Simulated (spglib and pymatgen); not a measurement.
Space group C2/m (No. 12); a = 11.0004 Å, b = 3.3097 Å, c = 7.0173 Å, α = 90.00°, β = 108.33°, γ = 90.00°

```csv
atom,site,symmetry,x,y,z
Li,4i,m,0.0016,0.0000,0.7351
Li,4i,m,0.3292,0.0000,0.4151
Mg,4i,m,0.1586,0.5000,0.0831
```

**Question.** What layers does a cut along (110) meet, and what is the surface unit cell?

**Answer.** Surface mesh 5.744 Å × 7.017 Å, angle 107.5°, area 38.43 Å². The stacking repeats (up to a lateral shift) every 3.155 Å. Layers (atoms within 0.1 Å grouped), per mesh:

```json
[
 {"layer": "1", "height (Å)": "0.02", "atoms": "Li Mg", "gap to next (Å)": "1.04"},
 {"layer": "2", "height (Å)": "1.06", "atoms": "Mg Li", "gap to next (Å)": "1.06"},
 {"layer": "3", "height (Å)": "2.12", "atoms": "Li2", "gap to next (Å)": "1.06"}
]
```

The structure is the DFT-relaxed one (GGA, GGA+U or r2SCAN) of Materials Project entry mp-976843. (spglib and pymatgen; tolerance 0.01 Å.)
